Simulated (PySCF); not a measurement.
Gas-phase reaction: SnH₄ + 3 O → Sn(OH)₂ + H₂O

Method: PySCF energies plus ideal-gas RRHO corrections (1 bar). † marks an energy on the PBE0/def2-TZVP geometry and frequencies; other levels use their own. Open shells (unrestricted): O (multiplicity 3); the rest are closed-shell singlets. Spin-orbit splitting is ignored; it lowers the true energy and changes the entropy of O. Sn: scalar-relativistic def2 core potential, no spin-orbit coupling. Sn(OH)₂: computed as isolated molecules; such fragments, hydroxides, amides, oligomers or adducts are transient or little studied in the gas.

BLYP/def2-TZVP† gives ΔH°(298 K) = -1546 kJ.

What do PBE0/def2-SVP†, HF/def2-TZVP†, PBE0/def2-TZVP give?

PBE0/def2-SVP†: -1421 kJ; HF/def2-TZVP†: -817 kJ; PBE0/def2-TZVP: -1470 kJ. For scale, ΔH°(298 K) is -1546 kJ at this level, -1494 kJ at ωB97M-V/def2-TZVP†, and runs from -2548 to -817 kJ over the 18 levels computed.
